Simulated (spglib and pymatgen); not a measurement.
**Pr(SiRh)₂: one structure**

```
CELL_PARAMETERS angstrom
     -2.05324     2.05324     5.09117
      2.05324    -2.05324     5.09117
      2.05324     2.05324    -5.09117
ATOMIC_POSITIONS crystal
  Pr 0.00000 0.00000 0.00000
  Si 0.62662 0.62662 0.00000
  Si 0.37338 0.37338 0.00000
  Rh 0.75000 0.25000 0.50000
  Rh 0.25000 0.75000 0.50000
```

### Question
Give the reciprocal lattice vectors (with 2π) and the volume of the Brillouin zone.

### Answer
rows in 1/Å:
```
0.0000  1.5301  0.6171
1.5301  0.0000  0.6171
1.5301  1.5301  0.0000
```

Zone volume 2.889 Å⁻³.

### Question
Reduce the Γ-centred 11×11×11 Monkhorst–Pack mesh by symmetry and time reversal: how many points are left?

### Answer
126 of 1331.

Coordinates from mp-4815 of the Materials Project (computed, not measured). Worked out with spglib and pymatgen to 0.01 Å.
